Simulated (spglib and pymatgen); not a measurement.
```cif
data_Ce4I16Sm4
_chemical_formula_sum 'Ce4 Sm4 I16'
_space_group_name_H-M_alt 'C2/c'
_space_group_IT_number 15
_space_group_name_Hall '-C 2yc'
_cell_length_a 10.16797
_cell_length_b 14.54750
_cell_length_c 7.50296
_cell_angle_alpha 90.000
_cell_angle_beta 126.257
_cell_angle_gamma 90.000
loop_
_space_group_symop_operation_xyz
  'x, y, z'
  '-x, -y, -z'
  '-x, y, -z+1/2'
  'x, -y, z+1/2'
  'x+1/2, y+1/2, z'
  '-x+1/2, -y+1/2, -z'
  '-x+1/2, y+1/2, -z+1/2'
  'x+1/2, -y+1/2, z+1/2'
loop_
_atom_site_label
_atom_site_type_symbol
_atom_site_symmetry_multiplicity
_atom_site_Wyckoff_symbol
_atom_site_fract_x
_atom_site_fract_y
_atom_site_fract_z
_atom_site_occupancy
Ce1 Ce 4 e 0.00000 0.50053 0.25000 1
Sm1 Sm 4 e 0.00000 0.13285 0.75000 1
I1 I 8 f 0.18612 0.05911 0.25408 1
I2 I 8 f 0.12809 0.31609 0.09129 1
```

Q: Which lines does a powder of this crystal give with Cu Kα radiation (λ = 1.54184 Å)?

A: Simulated powder pattern, Cu Kα, λ = 1.54184 Å (kinematic, ideal powder, no thermal factors, no anomalous dispersion; the 30 strongest lines at most, above 1 %, up to 2θ = 90°):

```tsv
2θ (°)	d (Å)	I/Imax (%)	hkl
12.17	7.274	36	(020)
13.45	6.583	47	(-1 1 1)
23.67	3.759	18	(111)
25.38	3.510	18	(-1 1 2)
27.09	3.292	14	(-2 2 2)
27.40	3.255	100	(-3 1 1)
28.64	3.117	89	(041)
28.91	3.089	26	(-3 1 2)
29.53	3.025	44	(002)
30.27	2.952	55	(-2 4 1)
30.84	2.899	78	(-1 3 2)
32.04	2.793	54	(022)
32.56	2.750	18	(-3 3 1)
32.66	2.742	56	(150)
33.09	2.707	22	(-1 5 1)
33.85	2.648	61	(-3 3 2)
35.15	2.553	52	(221)
35.52	2.528	21	(-4 0 2)
37.78	2.381	70	(330)
39.69	2.271	13	(-1 1 3)
40.06	2.251	14	(061)
41.14	2.194	24	(-3 3 3)
42.06	2.148	22	(-4 2 3)
49.02	1.858	15	(-3 1 4)
54.99	1.670	20	(-6 0 2)
55.17	1.665	19	(-5 5 2)
55.26	1.662	17	(280)
56.41	1.631	32	(-2 8 2)
59.63	1.550	15	(063)
61.06	1.517	13	(262)+(-6 4 2)
```

The structure is the DFT-relaxed one (GGA, GGA+U or r2SCAN) of Materials Project entry mp-570470. Analysis: spglib and pymatgen, 0.01 Å.
